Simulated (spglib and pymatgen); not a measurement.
# PrNiC$_{2}$: one structure

This cell was written in a non-standard basis with a shifted origin.

```xyz
4
Lattice="0.0000 4.5183 0.0000 0.0000 -2.2591 3.0548 3.9094 2.2591 3.0548" Properties=species:S:1:pos:R:3 pbc="T T T"
C      1.3582     3.2334     1.7833
C      1.3582     4.5914     1.7833
Ni     1.3582    -0.6059     3.6745
Pr     3.3129     1.6532     2.9936
```

**Question.** Determine the space group and list the independent atoms.

**Answer.** Orthorhombic, point group mm2, Pearson symbol oS8; the primitive cell holds 4 atoms. Sites, in one of the equivalent choices of origin:

Space group Amm2 (No. 38); a = 3.9094 Å, b = 4.5183 Å, c = 6.1097 Å, α = β = γ = 90.00°

```
atom  site  symmetry       x       y       z
----  ----  --------  ------  ------  ------
Pr      2a       mm2  0.0000  0.0000  0.0024
Ni      2b       mm2  0.5000  0.5000  0.1139
C       4e       m..  0.5000  0.1503  0.3043
```

The structure is the DFT-relaxed one (GGA, GGA+U or r2SCAN) of Materials Project entry mp-9312. Analysis: spglib and pymatgen, 0.01 Å.
